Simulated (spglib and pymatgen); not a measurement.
Total pair distribution g(r) of the ideal crystal, all pairs weighted alike, broadened by a Gaussian of σ = 0.08 Å:

| r (Å) | g(r) |
|---|---|
| 2.1 | 0.00 |
| 2.2 | 0.01 |
| 2.3 | 0.18 |
| 2.4 | 1.18 |
| 2.5 | 2.86 |
| 2.6 | 2.64 |
| 2.7 | 0.69 |
| 2.8 | 0.86 |
| 2.9 | 4.30 |
| 3.0 | 5.18 |
| 3.1 | 1.99 |
| 3.2 | 0.41 |
| 3.3 | 0.03 |
| 3.4 | 0.00 |
| 3.5 | 0.00 |
| 3.6 | 0.00 |
| 3.7 | 0.00 |
| 3.8 | 0.00 |
| 3.9 | 0.00 |
| 4.0 | 0.02 |
| 4.1 | 0.10 |
| 4.2 | 0.43 |
| 4.3 | 1.77 |
| 4.4 | 2.25 |
| 4.5 | 1.32 |
| 4.6 | 2.24 |
| 4.7 | 2.21 |
| 4.8 | 0.58 |
| 4.9 | 0.49 |
| 5.0 | 2.04 |
| 5.1 | 2.13 |
| 5.2 | 0.61 |
| 5.3 | 0.10 |
| 5.4 | 0.13 |
| 5.5 | 0.64 |
| 5.6 | 1.54 |
| 5.7 | 1.52 |
| 5.8 | 1.57 |
| 5.9 | 1.73 |
| 6.0 | 0.55 |

**Question.** Pick the candidate that matches the pair distribution.
A. Zr6Ga2Fe, P-62m (No. 189), a = b = 7.8466 Å, c = 3.3540 Å, α = β = 90.00°, γ = 120.00°
B. Zr2AlFe3, P6₃/mmc (No. 194), a = b = 5.0381 Å, c = 8.3285 Å, α = β = 90.00°, γ = 120.00°
C. Zr3AlFe8, R3m, hexagonal axes (No. 160), a = b = 4.9477 Å, c = 24.2448 Å, α = β = 90.00°, γ = 120.00°
D. ZrAlFe4, F-43m (No. 216), a = b = c = 6.8677 Å, α = β = γ = 90.00°

**Answer.** B, Zr2AlFe3, P6₃/mmc (No. 194), a = b = 5.0381 Å, c = 8.3285 Å, α = β = 90.00°, γ = 120.00°

Other candidates: Zr6Ga2Fe, DFT-relaxed, Materials Project mp-1080526; ZrAlFe4, DFT-relaxed, Materials Project mp-1215319; Zr3AlFe8, DFT-relaxed, Materials Project mp-1215720.

Coordinates from mp-1215595 of the Materials Project (computed, not measured). Analysis: spglib and pymatgen, 0.01 Å.
